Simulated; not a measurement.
CH2S, SMILES `[CH]S` (H–C–S–H torsion 0°) (charge 0, multiplicity 1).

Level of theory: the program with LDA/cc-pVTZ // B3LYP-D3(BJ)/def2-TZVP.

Input for the program:
```yaml
crystal:
  periodic: [false, false, false]
  atoms:
    - { symbol: C, position_ang: [-0.888025, 0.479715, 0.002426] }
    - { symbol: S, position_ang: [0.72818, 0.662605, 0.00511] }
    - { symbol: H, position_ang: [-1.195794, -0.571426, -0.004906] }
    - { symbol: H, position_ang: [1.35564, -0.570896, -0.002629] }
basis:
  gaussian: { orbitals: cc-pVTZ }
hamiltonian:
  xc: lda
```

Output:

```
Functional definition: SPW92
552 factors; their error is unknown
mean field evaluation 1: about -11846.3128 eV, gradient 6.0e1 eV
mean field evaluation 2: about -11785.2957 eV, gradient 1.2e2 eV
mean field evaluation 4: about -11854.8991 eV, gradient 8.7e0 eV
mean field evaluation 8: about -11855.1203 eV, gradient 6.3e-2 eV
mean field evaluation 16: about -11855.1015 eV, gradient 1.1e-5 eV
mean field -11855.10153458 eV, -435.6669457194 hartree, gradient 1.1e-5 eV, S^2 0.000000; 0 other end points of the search recorded, 0 dependent functions left out
reference -11855.10156037 eV, -435.6669466670 hartree; 12, 12 occupied and 80, 80 virtual orbitals, 552 factors
Total energy: -11855.10156037 eV, -435.6669466670 hartree
```
